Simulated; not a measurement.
A user runs the unnamed code on Si (Fd-3m, 2 atoms in the cell) and asks whether the run is sound. The aim is a self-consistent single point with DFT, PBEsol, plane waves, PAW files made with PBE.

Cell that was meant: a = 3.8219 Å, b = 3.8219 Å, c = 3.8219 Å, α = 60.00°, β = 60.00°, γ = 60.00°.

Part of the input:

Input for the unnamed code:
```yaml
  atoms:
    - { symbol: Si, position: [0.25000000, 0.25000000, 0.25000000] }
    - { symbol: Si, position: [0.00000000, 0.00000000, 0.00000000] }
basis:
  ecutwfc: 145.0
kpoints:
  mp_grid: { grid: [11, 11, 11] }
hamiltonian:
```

The program printed (abridged):

```
   [... lines left out ...]
Space group: Fd-3m (ITA 227), of the structure as read, at distance tolerance 3.4e-5 Å
k-points: 56 of 1331
PAW frozen core: Si, regenerated for the run's functional, and the local potential with it
Initial density: superposition of atomic densities (chi_scale 0.1, normalization cell)
Initial wavefunctions: pseudopotential atomic-orbital guess
Eigensolver: davidson
Functional: x = pbesol(κ = 0.804, μ = 0.12345679012345678), c = pbesol(β = 0.046)
SCF iter   1: F=—  HF=-1242.732693 eV  |F-HF|=—  |Δ(HF+E_count)|=         —  Δρ=4.61e-2  dr2=7.21e-1  ethr=3.10e-3  ⟨swp⟩=6.0  Hψ=3853  notcnv=0
all-band conjugate gradients solve this SCF's bands
preconditioner: auto → none
SCF iter   2: F=—  HF=-1242.566660 eV  |F-HF|=—  |Δ(HF+E_count)|=   1.66e-1  Δρ=2.00e-2  dr2=1.17e-1  ethr=3.10e-3  ⟨swp⟩=2.0  Hψ=1070  notcnv=0
SCF iter   3: F=—  HF=-1242.542488 eV  |F-HF|=—  |Δ(HF+E_count)|=   2.42e-2  Δρ=1.55e-3  dr2=5.81e-4  ethr=1.46e-3  ⟨swp⟩=1.7  Hψ=527  notcnv=0
SCF iter   4: F=—  HF=-1242.542746 eV  |F-HF|=—  |Δ(HF+E_count)|=   2.58e-4  Δρ=2.09e-4  dr2=9.12e-6  ethr=7.26e-6  ⟨swp⟩=2.0  Hψ=872  notcnv=0
SCF iter   5: F=—  HF=-1242.543509 eV  |F-HF|=—  |Δ(HF+E_count)|=   7.63e-4  Δρ=3.12e-5  dr2=3.35e-7  ethr=1.14e-7  ⟨swp⟩=2.4  Hψ=668  notcnv=0
SCF iter   6: F=-1242.543509 eV  HF=-1242.543509 eV  |F-HF|=9.55e-10  |Δ(HF+E_count)|=   2.13e-8  Δρ=4.65e-6  dr2=8.14e-9  ethr=1.25e-9  ⟨swp⟩=4.4  Hψ=1562  notcnv=0
SCF 1 converged in 6 iterations: F = -1242.543509 eV  dr2 = 8.14e-9
Free energy (F): -1242.543509 eV
Internal energy: -1242.543509 eV  (E = F + TS)
E sigma→0 (E₀):  -1242.543509 eV
Fermi energy:    6.623979 eV
--- Forces (eV/Å), atoms counted from 1 ---
  atom   1  Si    -0.00000000     0.00000000    -0.00000000
  atom   2  Si    -0.00000000     0.00000000    -0.00000000
--- Stress (GPa, compression-positive) ---
        2.688686      -0.000000      -0.000000
       -0.000000       2.688686      -0.000000
        0.000000       0.000000       2.688686
  P = ⅓ Tr σ = 2.6887 GPa (26.887 kbar)
  The stress holds the Pulay correction. Without it, at fixed plane waves, as pw.x and ABINIT print it: P = 0.8319 GPa
```

### Question
Is this run sound? If not, what is wrong?

### Answer
The run is not sound. The fault is a basis or grid far too coarse for these potentials. The error of an incomplete plane-wave basis or grid does not cancel at such settings. To fix it, restore the cutoff that the potentials need and check convergence. The run converged in 6 iterations without an error; against the sound input the free energy rises by 221 meV/atom, the pressure goes from 1.53 to 2.69 GPa and the gap on the mesh goes from 0.457 to 0.420 eV. At a fixed set of plane waves, without the program's Pulay estimate, the pressure is 0.83 GPa against 1.52 GPa.

An input that runs soundly differs in these lines (not the only fix; some lines may just follow from the change or write a value another way):
```diff
-basis:
-  ecutwfc: 145.0
```

With that input, the run converged in 6 iterations: free energy E − TS (on the zero of these files) -1242.9854 eV; top of the valence band (on the code's own zero) 6.32 eV; gap on the k-point mesh 0.46 eV; pressure 1.53 GPa (DFT, PBEsol, plane waves, PAW files made with PBE).

On the sound input: the starting cell comes from a database of computed structures (which also holds hypothetical and non-ambient phases and stackings), without a prior relaxation at this level. Its lattice was rescaled by a random factor within 2.5 % of one. The unnamed code's pressure includes its estimate of the finite-basis (Pulay) stress.
